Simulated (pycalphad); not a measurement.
Phase fractions of Al-0.79Ta (at.%)

CALPHAD calculation (pycalphad, COST 507 light-alloy database (1999)), 1 atm. The database dates from 1999; later assessments differ in places, in temperatures and in the compounds included. Amounts are mole fractions of atoms.

| T (K) | LIQUID | AL3M_D022 | FCC_A1 |
|---|---|---|---|
| 1425 | 1.000 | - | - |
| 1375 | 0.993 | 0.007 | - |
| 1325 | 0.985 | 0.015 | - |
| 1275 | 0.980 | 0.020 | - |
| 1225 | 0.976 | 0.024 | - |
| 1175 | 0.973 | 0.027 | - |
| 1125 | 0.971 | 0.029 | - |
| 1075 | 0.970 | 0.030 | - |
| 1025 | 0.969 | 0.031 | - |
| 975 | 0.969 | 0.031 | - |
| 925 | - | 0.028 | 0.972 |
| 875 | - | 0.029 | 0.971 |
| 825 | - | 0.030 | 0.970 |
| 775 | - | 0.031 | 0.969 |
| 725 | - | 0.031 | 0.969 |
| 675 | - | 0.031 | 0.969 |
| 625 | - | 0.031 | 0.969 |
| 575 | - | 0.032 | 0.968 |
| 525 | - | 0.032 | 0.968 |

Database names, with the compositions (at.%) that they take in these runs: AL3M_D022: Al 75 Ta 25. FCC_A1 is fcc.
